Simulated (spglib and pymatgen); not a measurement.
```
CELL_PARAMETERS angstrom
     -2.04656     2.04656     6.51835
      2.04656    -2.04656     6.51835
      2.04656     2.04656    -6.51835
ATOMIC_POSITIONS crystal
  Pr 0.65958 0.65958 0.00000
  Pr 0.34042 0.34042 0.00000
  Te 0.00000 0.00000 0.00000
  O  0.75000 0.25000 0.50000
  O  0.25000 0.75000 0.50000
```

Convert this structure to an XYZ file.


```xyz
5
Lattice="-2.0466 2.0466 6.5183 2.0466 -2.0466 6.5183 2.0466 2.0466 -6.5183" Properties=species:S:1:pos:R:3 pbc="T T T"
Pr     0.0000     0.0000     8.5987
Pr     0.0000     0.0000     4.4380
Te     0.0000     0.0000     0.0000
O      0.0000     2.0466     3.2592
O      2.0466     0.0000     3.2592
```

Structure: Materials Project mp-16032, relaxed with DFT. (spglib and pymatgen; tolerance 0.01 Å.)
